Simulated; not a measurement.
# Y2NOF MXene bilayer (like faces together) in a perpendicular field, part 3 of 4

Aim: how the Y2NOF MXene bilayer (like faces together) screens a field along its normal, and what the field does to its bands. A positive field points along +c.

Plane-wave DFT, PBE-D3(BJ), built-in PAW (the session's first sound run).

So far, gap on the k-mesh (eV): step 2 (relaxation) 3.26; step 3 (atoms held, field 0) 3.26; step 4 (atoms held, field 0.1 V/Å) 3.13; step 5 (atoms held, field -0.1 V/Å) 3.39; step 7 (atoms held, field -0.3 V/Å) 3.63.

## (9) Field on, atoms free, field 0.1 V/Å

This step: plane-wave DFT, PBE-D3(BJ), built-in PAW.

Now the atoms may follow the field. A weak field makes forces of meV/Å to tens of meV/Å, so the force tolerance is set well below the usual one.

File input.yaml:

```yaml
crystal:
  lattice:
    - [3.5405521912, 0.0, 0.0]
    - [-1.7702760956, 3.066208141, 0.0]
    - [0.0, 0.0, 29.4099425899]
  atoms:
    - { symbol: F, position: [0.3333333333, 0.6666666667, 0.3060189585] }
    - { symbol: "Y", position: [0.6666666667, 0.3333333333, 0.3470411986] }
    - { symbol: "N", position: [0.0, 0.0, 0.3843884348] }
    - { symbol: "Y", position: [0.3333333333, 0.6666666667, 0.4430414837] }
    - { symbol: O, position: [0.6666666667, 0.3333333333, 0.4659490937] }
    - { symbol: F, position: [0.6666666667, 0.3333333333, 0.6939810415] }
    - { symbol: "Y", position: [0.0, 0.0, 0.6529499999] }
    - { symbol: "N", position: [0.3333333333, 0.6666666667, 0.615597616] }
    - { symbol: "Y", position: [0.6666666667, 0.3333333333, 0.5571531885] }
    - { symbol: O, position: [0.0, 0.0, 0.5342725879] }
kpoints:
  mp_grid: { grid: [12, 12, 1] }
hamiltonian:
  xc: pbe
  dispersion: d3bj
scf:
  occupations: { method: fermi_dirac, width: 0.02585 }
  convergence: { dr2_threshold: 1.0e-10 }
efield:
  axis: 3
  dipole_correction: true
  ramp_position: 0.97
  ramp_width: 0.06
  amplitude: 0.1
relax:
  f_tol: 0.001
  max_steps: 60
output:
  write_potential: true
  write_density: true
  volumetric_format: npy
```

Launch:

```sh
> dft run input.yaml --threads 4 --pin off --max-ram 6144MiB --backend cpu --events-out ev --progress --plain --runs-dir out
```

Numbers of over 12 decimals in the logs are rounded to 6 here.

What it wrote:

```text
[...]
Crystal: 10 atoms, lattice volume = 319.276 Å³
Basis set: ecut = 420 eV, 6165 PW (Γ), exchange–correlation on 48×48×400 points (8 copies of the dense FFT grid, shifted against one another)
Bands: 50, of which v1, the nominal top of the filled ones, is band 40 counted from 1 (39 counted from 0)
Symmetry: 6 space group operations
[...]
k-points: 19 of 144 (time reversal used)
[...]
SCF iter   1: F=—  HF=-18946.210149 eV  |F-HF|=—  |Δ(HF+E_count)|=         —  Δρ=1.04e-1  dr2=4.59e1  ethr=3.10e-3  p=0.079 e·Å  D=4.45e-2 V/Å  ΔV_dip=-1.31 eV  dr2_dipole=5.79e-3  V_vac-E_F(+/−)=10.29/8.94 eV  ⟨swp⟩=7.9  Hψ=4682  notcnv=0
[...]
SCF iter  15: F=-18934.235215 eV  HF=-18934.235215 eV  |F-HF|=1.46e-11  |Δ(HF+E_count)|=  1.09e-10  Δρ=9.52e-8  dr2=2.43e-11  ethr=1.00e-12  p=0.023 e·Å  D=1.30e-2 V/Å  ΔV_dip=-0.38 eV  dr2_dipole=1.45e-12  V_vac-E_F(+/−)=4.93/2.65 eV  ⟨swp⟩=7.9  Hψ=5115  notcnv=0
SCF 1 converged in 15 iterations: F = -18934.235215 eV  dr2 = 2.43e-11
[...]
relax step   1: F+E_penalty+E_count = -18934.23521524 eV  Δ(F+E_penalty+E_count) = +0.000e0 eV  max|allowed force component| = 7.638e-2 eV/Å  Δτ_max = 0.0000 Å  (15 SCF iters, accepted)
[...]
SCF iter  10: F=-18934.235133 eV  HF=-18934.235133 eV  |F-HF|=0.00e0  |Δ(HF+E_count)|=  1.31e-10  Δρ=1.46e-7  dr2=5.13e-11  ethr=1.00e-12  p=0.050 e·Å  D=2.84e-2 V/Å  ΔV_dip=-0.84 eV  dr2_dipole=5.06e-13  V_vac-E_F(+/−)=4.68/2.85 eV  ⟨swp⟩=5.6  Hψ=5714  notcnv=0
SCF 2 converged in 10 iterations: F = -18934.235133 eV  dr2 = 5.13e-11
relax step   2: F+E_penalty+E_count = -18934.23513316 eV  Δ(F+E_penalty+E_count) = +8.208e-5 eV  max|allowed force component| = 8.780e-2 eV/Å  Δτ_max = 0.0108 Å  (10 SCF iters, rejected (line search))
SCF iter   1: F=—  HF=-18934.236694 eV  |F-HF|=—  |Δ(HF+E_count)|=         —  Δρ=4.50e-4  dr2=2.12e-3  ethr=3.96e-5  p=0.050 e·Å  D=2.84e-2 V/Å  ΔV_dip=-0.84 eV  dr2_dipole=7.96e-4  V_vac-E_F(+/−)=4.69/2.86 eV  ⟨swp⟩=2.4  Hψ=1554  notcnv=0  defer=63
[...]
SCF iter  10: F=-18934.235944 eV  HF=-18934.235944 eV  |F-HF|=7.28e-12  |Δ(HF+E_count)|=  2.58e-10  Δρ=1.17e-7  dr2=4.38e-11  ethr=1.00e-12  p=0.039 e·Å  D=2.19e-2 V/Å  ΔV_dip=-0.64 eV  dr2_dipole=1.74e-13  V_vac-E_F(+/−)=4.79/2.77 eV  ⟨swp⟩=7.3  Hψ=5064  notcnv=0
SCF 3 converged in 10 iterations: F = -18934.235944 eV  dr2 = 4.38e-11
relax step   3: F+E_penalty+E_count = -18934.23594413 eV  Δ(F+E_penalty+E_count) = -7.289e-4 eV  max|allowed force component| = 1.506e-2 eV/Å  Δτ_max = 0.0052 Å  (10 SCF iters, accepted)
[...]
relax step   4: F+E_penalty+E_count = -18934.23595895 eV  Δ(F+E_penalty+E_count) = -1.482e-5 eV  max|allowed force component| = 8.098e-3 eV/Å  Δτ_max = 0.0018 Å  (8 SCF iters, accepted)
[...]
relax step   5: F+E_penalty+E_count = -18934.23596595 eV  Δ(F+E_penalty+E_count) = -7.006e-6 eV  max|allowed force component| = 1.430e-3 eV/Å  Δτ_max = 0.0009 Å  (8 SCF iters, accepted)
SCF iter   1: F=—  HF=-18934.236060 eV  |F-HF|=—  |Δ(HF+E_count)|=         —  Δρ=1.47e-5  dr2=7.83e-7  ethr=1.90e-8  p=0.038 e·Å  D=2.15e-2 V/Å  ΔV_dip=-0.63 eV  dr2_dipole=6.71e-9  V_vac-E_F(+/−)=4.79/2.76 eV  ⟨swp⟩=2.0  Hψ=1706  notcnv=0  defer=59
[...]
SCF iter   7: F=-18934.235966 eV  HF=-18934.235966 eV  |F-HF|=6.18e-11  |Δ(HF+E_count)|=  2.55e-11  Δρ=7.84e-8  dr2=1.42e-11  ethr=1.00e-12  p=0.038 e·Å  D=2.15e-2 V/Å  ΔV_dip=-0.63 eV  dr2_dipole=3.70e-14  V_vac-E_F(+/−)=4.79/2.76 eV  ⟨swp⟩=7.0  Hψ=4884  notcnv=0
SCF 6 converged in 7 iterations: F = -18934.235966 eV  dr2 = 1.42e-11
relax step   6: F+E_penalty+E_count = -18934.23596618 eV  Δ(F+E_penalty+E_count) = -2.305e-7 eV  max|allowed force component| = 1.044e-4 eV/Å  Δτ_max = 0.0002 Å  (7 SCF iters, accepted)
[...]
the search or the solves at the SCF's close may have found levels that the self-consistency loop had missed (the run counts none). By its estimate they hold under 1e-12 electrons; where the run keeps them, the occupations were computed again with them
the band table was solved once a step of the walk had ended and its energy, with any forces and stress, was formed, with the checks that follow a solve (5421 applications of the Hamiltonian). They found nothing against the state; the energy, forces and stress were not computed again (output.eigenvalues in the input reference)
[...]
SCF converged after 7 iterations
Free energy (F): -18934.235966 eV
[...]
Internal energy: -18934.235966 eV  (E = F + TS)
E sigma→0 (E₀):  -18934.235966 eV
Fermi energy:    2.895104 eV
Dipole field:    D = 0.021469 V/Å  (p = 0.037880 e·Å, saw-weighted, corrected)
Work function:   not extracted (applied field tilts the vacuum); planar V_es + V_field profile in the machine report
[...]
--- Forces (eV/Å), atoms counted from 1 ---
  atom   1  F      0.00000000    -0.00000000     0.00001132
  atom   2  Y     -0.00000000     0.00000000     0.00001252
  atom   3  N      0.00000000    -0.00000000     0.00009887
  atom   4  Y     -0.00000000     0.00000000    -0.00009442
  atom   5  O      0.00000000    -0.00000000     0.00010434
  atom   6  F      0.00000000    -0.00000000    -0.00001366
  atom   7  Y     -0.00000000     0.00000000     0.00000376
  atom   8  N      0.00000000    -0.00000000    -0.00006879
  atom   9  Y     -0.00000000     0.00000000     0.00000400
  atom  10  O      0.00000000    -0.00000000    -0.00005868
  max |Σ_I F_I| component: 7.32e-7 eV/Å
--- Band table (eV; the first three rows and the last of 19) ---
  k-point 0: bands = [... 36 lower, 0.5641, 1.1099, 1.2034, 1.2034, 4.6032, 5.3804, 5.5526, 5.5526, ... 6 higher]
  k-point 1: bands = [... 36 lower, 0.5467, 1.0621, 1.1406, 1.1837, 4.7196, 5.4537, 5.4825, 5.6326, ... 6 higher]
  k-point 2: bands = [... 36 lower, 0.5071, 0.8378, 1.1385, 1.1683, 4.8072, 5.4157, 5.5262, 5.7122, ... 6 higher]
  k-point 18: bands = [... 36 lower, 0.2875, 0.5612, 0.8126, 1.2514, 5.4035, 5.4735, 5.5577, 5.9906, ... 6 higher]
--- Relaxed structure (6 steps of the walk, 5 accepted, 0 SCFs on fresh bases) ---
  F+E_penalty+E_count = -18934.23596618 eV   max|allowed force component| = 1.044e-4 eV/Å
  atoms:
    - { symbol: F, position: [0.333333, 0.666667, 0.305923] }
    - { symbol: Y, position: [0.666667, 0.333333, 0.347173] }
    - { symbol: N, position: [-1.776640067817699e-17, -2.2204460492583913e-17, 0.384393] }
    - { symbol: Y, position: [0.333333, 0.666667, 0.443176] }
    - { symbol: O, position: [0.666667, 0.333333, 0.465891] }
    - { symbol: F, position: [0.666667, 0.333333, 0.693837] }
    - { symbol: Y, position: [-1.7812762437768768e-17, -2.2204460492583913e-17, 0.653030] }
    - { symbol: N, position: [0.333333, 0.666667, 0.615553] }
    - { symbol: Y, position: [0.666667, 0.333333, 0.557237] }
    - { symbol: O, position: [-1.7707178221694932e-17, -2.2204460492583913e-17, 0.534181] }
```

Wall time 28 s (4 threads of Intel Xeon Platinum 8488C (Sapphire Rapids), shared host); peak memory 0.82 GiB; 1.8 min of CPU time.

Hardly anything moved in the relaxation; the energy changed by under 0.2 meV an atom.

Numbers from this step:

```yaml
gap_on_the_k_mesh: 3.255 eV
dipole_along_the_normal: 0.03788 e·Å
```

The relaxation took 6 steps and lowered the energy by 7.5e-4 eV; the largest force on the free atoms ends at 1.0e-4 eV/Å.

The dipole is 0.0379 e·Å, 0.0737 e·Å from its value without field, and the gap on the mesh 3.255 eV.

## (10) Field on, atoms free, field -0.1 V/Å

The opposite sign, again from the field-free geometry; the difference of the two cancels what relaxes without a field.

Changes to input.yaml since step 9:

```diff
@@ -29,3 +29,3 @@
   ramp_width: 0.06
-  amplitude: 0.1
+  amplitude: -0.1
 relax:
```

What it wrote:

```text
[...]
Crystal: 10 atoms, lattice volume = 319.276 Å³
Basis set: ecut = 420 eV, 6165 PW (Γ), exchange–correlation on 48×48×400 points (8 copies of the dense FFT grid, shifted against one another)
Bands: 50, of which v1, the nominal top of the filled ones, is band 40 counted from 1 (39 counted from 0)
Symmetry: 6 space group operations
[...]
- { symbol: Y, position: [0.333333, 0.666667, 0.442923] }
    - { symbol: O, position: [0.666667, 0.333333, 0.466016] }
    - { symbol: F, position: [0.666667, 0.333333, 0.694114] }
    - { symbol: Y, position: [-1.770464992637666e-17, -2.2204460492583913e-17, 0.652854] }
    - { symbol: N, position: [0.333333, 0.666667, 0.615628] }
    - { symbol: Y, position: [0.666667, 0.333333, 0.557055] }
    - { symbol: O, position: [-1.781000370102382e-17, -2.2204460492583913e-17, 0.534348] }
[key lines of the parts left out:]
SCF converged after 8 iterations
Free energy (F): -18934.243132 eV
Fermi energy:    2.888342 eV
Dipole field:    D = -0.062082 V/Å  (p = -0.109540 e·Å, saw-weighted, corrected)
```

Wall time 25 s (4 threads); peak memory 0.82 GiB.

Hardly anything moved in the relaxation; the energy changed by under 0.2 meV an atom.

This step gave:

- gap on the k-mesh: 3.273 eV
- dipole along the normal: -0.1095 e·Å

The relaxation took 5 steps and lowered the energy by 7.4e-4 eV; the largest force on the free atoms ends at 1.7e-4 eV/Å.

The dipole is -0.110 e·Å, -0.0737 e·Å from its value without field, and the gap on the mesh 3.273 eV.

## (11) Response, atoms relaxed

This step: plane-wave DFT, PBE-D3(BJ), built-in PAW; response to a field along the normal, atoms relaxed.

The same analysis on the two relaxed runs holds the ionic part too; their mesh is coarser, so small differences from the held value can come from that.

This step gave:

```
equivalent conductor thickness p/(ε₀AE) : 12.29 Å
```

Table of dipole of the cell by applied field:

```csv
applied field (V/Å),dipole of the cell (e·Å)
-0.1000,-0.110
0.1000,0.0379
```

Local field over the applied field, running mean. From the potentials at -0.1 and 0.1 V/Å; running mean over 2.5 Å. Local field over applied field against z:

```csv
z (Å),local field over applied field
4.5,1.000
5.0,1.000
5.5,0.998
6.0,0.994
6.5,0.978
7.0,0.890
7.5,0.774
8.0,0.895
8.5,0.718
9.0,0.260
9.5,-0.0667
10.0,-0.0229
10.5,-0.184
11.0,-0.00196
11.5,0.197
12.0,0.0826
12.5,-0.103
13.0,-0.0310
13.5,-0.196
14.0,-0.110
14.5,0.444
15.0,0.453
15.5,-0.0463
16.0,-0.0917
16.5,5.9e-4
17.0,-0.0317
17.5,0.0669
18.0,0.135
18.5,-0.101
19.0,-0.0825
19.5,0.0500
20.0,-6.9e-4
20.5,0.339
21.0,0.769
21.5,0.844
22.0,0.717
22.5,0.918
23.0,0.981
23.5,0.995
24.0,0.999
24.5,1.000
25.0,1.000
```

Electrons, planar mean, per unit field. The induced electron density by z:

```csv
z (Å),induced electron density (e/Å³ per V/Å)
5.5,5.1e-6
6.0,1.9e-5
6.5,7.4e-5
7.0,2.8e-4
7.5,0.00109
8.0,0.00540
8.5,0.0334
9.0,-0.00351
9.5,-0.0599
10.0,-0.0175
10.5,0.0219
11.0,0.0229
11.5,9.9e-4
12.0,-0.0104
12.5,-0.0341
13.0,0.00774
13.5,0.0479
14.0,-0.00532
14.5,-0.00373
15.0,0.00943
15.5,0.00763
16.0,-0.0446
16.5,-0.00321
17.0,0.0237
17.5,0.0108
18.0,-5.8e-5
18.5,-0.0271
19.0,-0.0129
19.5,0.0227
20.0,0.0710
20.5,-0.0248
21.0,-0.0320
21.5,-0.00487
22.0,-0.00100
22.5,-2.4e-4
23.0,-6.2e-5
23.5,-1.6e-5
24.0,-3.9e-6
```

The induced dipole is that of a conductor 12.29 Å thick.

## (12) With spin-orbit coupling, k-mesh 12×12×1

This step: plane-wave DFT, PBE, fully relativistic PAW with spin-orbit coupling.

Heavy atoms split their bands by spin-orbit coupling, so this run uses fully relativistic files and two-component states.

Changes to input.yaml since step 10:

```diff
@@ -18,8 +18,14 @@
   mp_grid: { grid: [12, 12, 1] }
+  band_path:
+    path: [[0, 0, 0], [0.5, 0, 0], [0.33333333, 0.33333333, 0], [0, 0, 0]]
+    npoints: 16
 hamiltonian:
   xc: pbe
-  dispersion: d3bj
+  pseudopotentials: { kind: paw_fr }
+magnetization:
+  noncollinear: true
+  spin_orbit: true
 scf:
   occupations: { method: fermi_dirac, width: 0.02585 }
-  convergence: { dr2_threshold: 1.0e-10 }
+  convergence: { dr2_threshold: 1.0e-09 }
 efield:
@@ -29,6 +35,3 @@
   ramp_width: 0.06
-  amplitude: -0.1
-relax:
-  f_tol: 0.001
-  max_steps: 60
+  amplitude: 0
 output:
```

What it wrote:

```text
[...]
non-collinear run that drives no moment, with spin-orbit: no starting moment large enough to seed its density (crystal.atoms[].spin), no starting occupations that ask for one, no magnetisation constraint and no magnetic field, so the semilocal B_xc is pinned to zero
Crystal: 10 atoms, lattice volume = 319.276 Å³
Basis set: ecut = 420 eV, 6165 PW (Γ)
Bands: 100, of which v1, the nominal top of the filled ones, is band 80 counted from 1 (79 counted from 0)
Symmetry: 6 space group operations + 6 with time reversal
[...]
k-points: 19 of 144 (time reversal used)
Projection manifold: j_resolved (fully-relativistic pseudo-atomic orbitals)
[...]
SCF iter   1: F=—  HF=-18947.090172 eV  |F-HF|=—  |Δ(HF+E_count)|=         —  Δρ=1.04e-1  dr2=4.60e1  dr2_m=0.00e0 (ungated)  ethr=3.10e-3  |M|=0.00e0 ∫|m|=0.00e0 μB  |m|>n=0.0e0 m-floor=0.0e0 τ_xc=0.0e0  β_m=0.30  p=-0.000 e·Å  D=-2.77e-8 V/Å  ΔV_dip=0.00 eV  dr2_dipole=1.31e-3  V_vac-E_F(+/−)=9.62/9.62 eV  ⟨swp⟩=7.3  Hψ=9940  notcnv=0  defer=71
[...]
spin=Noncollinear: Resta preconditioning applied to the charge; magnetization (m_x, m_y, m_z) channels mix plain (no charge-response kernel on spin).
SCF iter   2: F=—  HF=-18935.933984 eV  |F-HF|=—  |Δ(HF+E_count)|=    1.12e1  Δρ=2.94e-2  dr2=3.78e0  dr2_m=0.00e0 (ungated)  ethr=3.10e-3  |M|=0.00e0 ∫|m|=0.00e0 μB  |m|>n=0.0e0 m-floor=0.0e0 τ_xc=0.0e0  β_m=0.34  p=-0.011 e·Å  D=-6.33e-3 V/Å  ΔV_dip=0.19 eV  dr2_dipole=1.98e-3  V_vac-E_F(+/−)=6.57/6.38 eV  ⟨swp⟩=3.1  Hψ=4067  notcnv=0  defer=272
[...]
SCF iter  14: F=-18935.129697 eV  HF=-18935.129697 eV  |F-HF|=3.93e-10  |Δ(HF+E_count)|=  8.00e-10  Δρ=3.75e-7  dr2=5.33e-10  dr2_m=0.00e0 (ungated)  ethr=1.25e-12  |M|=0.00e0 ∫|m|=0.00e0 μB  |m|>n=0.0e0 m-floor=0.0e0 τ_xc=0.0e0  p=-0.036 e·Å  D=-2.03e-2 V/Å  ΔV_dip=0.60 eV  dr2_dipole=3.91e-11  V_vac-E_F(+/−)=4.08/3.49 eV  ⟨swp⟩=26.2  Hψ=10460  notcnv=0
SCF 1 converged in 14 iterations: F = -18935.129697 eV  dr2 = 5.33e-10
[...]
SCF converged after 14 iterations
Magnetization: |M| = 0.0000 μB,  M = (+0.0000, +0.0000, +0.0000) μB
Absolute magnetization: 0.0000 μB (∫|m|)
  site 0: m = (+0.0000, +0.0000, +0.0000) μB, |m| = 0.0000 μB  (R = 0.98 Å)
  site 1: m = (+0.0000, +0.0000, +0.0000) μB, |m| = 0.0000 μB  (R = 0.96 Å)
  site 2: m = (+0.0000, +0.0000, +0.0000) μB, |m| = 0.0000 μB  (R = 0.96 Å)
  site 3: m = (+0.0000, +0.0000, +0.0000) μB, |m| = 0.0000 μB  (R = 0.89 Å)
  site 4: m = (+0.0000, +0.0000, +0.0000) μB, |m| = 0.0000 μB  (R = 0.89 Å)
  site 5: m = (+0.0000, +0.0000, +0.0000) μB, |m| = 0.0000 μB  (R = 0.98 Å)
  site 6: m = (+0.0000, +0.0000, +0.0000) μB, |m| = 0.0000 μB  (R = 0.96 Å)
  site 7: m = (+0.0000, +0.0000, +0.0000) μB, |m| = 0.0000 μB  (R = 0.96 Å)
  site 8: m = (+0.0000, +0.0000, +0.0000) μB, |m| = 0.0000 μB  (R = 0.89 Å)
  site 9: m = (+0.0000, +0.0000, +0.0000) μB, |m| = 0.0000 μB  (R = 0.89 Å)
Free energy (F): -18935.129697 eV
[...]
Internal energy: -18935.129697 eV  (E = F + TS)
E sigma→0 (E₀):  -18935.129697 eV
Fermi energy:    2.894056 eV
Dipole field:    D = -0.020326 V/Å  (p = -0.035863 e·Å, saw-weighted, corrected)
Work function:   Φ+ = 4.0841 eV   Φ− = 3.4863 eV
[...]
--- Band table (eV; the first three rows and the last of 19) ---
  k-point 0: bands = [... 76 lower, 1.1699, 1.1699, 1.1925, 1.1925, 4.6782, 4.6782, 5.3117, 5.3117, ... 16 higher]
  k-point 1: bands = [... 76 lower, 1.1220, 1.1313, 1.1630, 1.1652, 4.7812, 4.7998, 5.4052, 5.4236, ... 16 higher]
  k-point 2: bands = [... 76 lower, 1.1168, 1.1211, 1.1499, 1.1626, 4.8337, 4.8571, 5.4109, 5.4239, ... 16 higher]
  k-point 18: bands = [... 76 lower, 0.7947, 0.8074, 1.2439, 1.2514, 5.4068, 5.4276, 5.4564, 5.4871, ... 16 higher]
```

It took 1.8 min on 4 threads; peak memory 3.1 GiB; 7.2 min of CPU time.

This step gave:

```
gap on the k-mesh                  : 3.260 eV
dipole along the normal            : -0.03586 e·Å
gap along the path                 : 3.260 eV
smallest direct gap along the path : 3.413 eV
step between the vacuum levels     : 0.5978 eV
ionisation energy, upper face      : 5.727 eV
electron affinity, upper face      : 2.467 eV
ionisation energy, lower face      : 5.129 eV
gap, the smaller of path and mesh  : 3.260 eV
```

Electronic bands along the path, in eV, zero at the Fermi level of the run, which the smearing sets inside the gap:

```csv
point,band 77,band 78,band 79,band 80,band 81,band 82,band 83,band 84
Γ,-1.72,-1.72,-1.70,-1.70,1.78,1.78,2.42,2.42
halfway,-1.82,-1.81,-1.72,-1.71,1.80,1.82,2.41,2.42
M,-1.89,-1.89,-1.80,-1.80,1.62,1.62,2.24,2.24
halfway,-1.98,-1.96,-1.72,-1.69,1.86,1.89,2.47,2.49
K,-2.10,-2.09,-1.65,-1.64,2.51,2.53,2.56,2.59
halfway,-1.91,-1.89,-1.68,-1.66,2.08,2.10,2.31,2.32
Γ,-1.72,-1.72,-1.70,-1.70,1.78,1.78,2.42,2.42
```

The gap is 3.26 eV, with the valence edge 5.73 eV and the conduction edge 2.47 eV under the upper vacuum level.

## (13) With spin-orbit coupling, k-mesh 12×12×1, field -0.2 V/Å

The same in a field along the normal.

Changes to input.yaml since step 12:

```diff
@@ -18,5 +18,3 @@
   mp_grid: { grid: [12, 12, 1] }
-  band_path:
-    path: [[0, 0, 0], [0.5, 0, 0], [0.33333333, 0.33333333, 0], [0, 0, 0]]
-    npoints: 16
+  band_path: { path: [[0, 0, 0], [0.12, 0, 0]], npoints: 24 }
 hamiltonian:
@@ -35,3 +33,3 @@
   ramp_width: 0.06
-  amplitude: 0
+  amplitude: -0.2
 output:
```

What it wrote:

```text
[...]
Crystal: 10 atoms, lattice volume = 319.276 Å³
Basis set: ecut = 420 eV, 6165 PW (Γ)
Bands: 100, of which v1, the nominal top of the filled ones, is band 80 counted from 1 (79 counted from 0)
Symmetry: 6 space group operations + 6 with time reversal
[...]
k-points: 19 of 144 (time reversal used)
[...]
k-point 0: bands = [... 76 lower, 1.0370, 1.0370, 1.0498, 1.0498, 4.9261, 4.9261, 4.9931, 4.9931, ... 16 higher]
  k-point 1: bands = [... 76 lower, 1.0062, 1.0100, 1.0459, 1.0509, 5.0424, 5.0528, 5.0779, 5.0943, ... 16 higher]
  k-point 2: bands = [... 76 lower, 0.9646, 0.9690, 1.0433, 1.0539, 5.0411, 5.0628, 5.1889, 5.2090, ... 16 higher]
  k-point 18: bands = [... 76 lower, 0.6836, 0.6879, 1.1324, 1.1419, 5.4237, 5.4527, 5.5347, 5.5569, ... 16 higher]
[key lines of the parts left out:]
SCF converged after 14 iterations
Magnetization: |M| = 0.0000 μB,  M = (+0.0000, +0.0000, +0.0000) μB
Free energy (F): -18935.148623 eV
Fermi energy:    2.907210 eV
Dipole field:    D = -0.086952 V/Å  (p = -0.153421 e·Å, saw-weighted, corrected)
```

It took 91 s on 4 threads; peak memory 3.1 GiB.

Numbers from this step:

| Property | Result |
| --- | --- |
| gap on the k-mesh | 3.514 eV |
| dipole along the normal | -0.1534 e·Å |
| gap along the path | 3.875 eV |
| smallest direct gap along the path | 3.876 eV |
| gap, the smaller of path and mesh | 3.514 eV |

The dipole is -0.153 e·Å, and the gap 3.514 eV.

## (14) Spin splitting near the zone centre

This step: plane-wave DFT, PBE, fully relativistic PAW with spin-orbit coupling; spin splitting near the zone centre.

Levels that meet at the zone centre are followed outwards; a split that grows in proportion to k gives the Rashba parameter as ΔE/2k.

Numbers from this step:

```
largest split over 2k that stays linear in k : 0.04555 eV Å
```

Groups of levels that meet at the zone centre and whose split, tested at two k, grows in proportion to k or stays under 1 meV; groups that fail this test are left out. Spin splitting, by row:

```csv
level at the first point (eV from the Fermi level),states,split at k = 0.031 1/A (eV),split over 2k (eV Å)
-1.895,2,0.0022,0.03579
-1.857,2,0,0
2.019,2,0.002,0.03253
2.086,2,0.0028,0.04555
```

(Part 3 of 4 ends here.)

[Logs are printed without paths, hosts, clocks, repeated set-up lines and the standing remarks that a program may print on its own settings, such as how far it seeks lower states.]

[Hosts, paths, dates, database ids (printed as entryN), source tags and the programs' standing remarks are cut or masked in the printed files.]

[Maps of the electrostatic potential energy from the program leave out the sawtooth potential of an applied field or a dipole correction, so their vacuum need not be flat; planar profiles and work functions include it.]
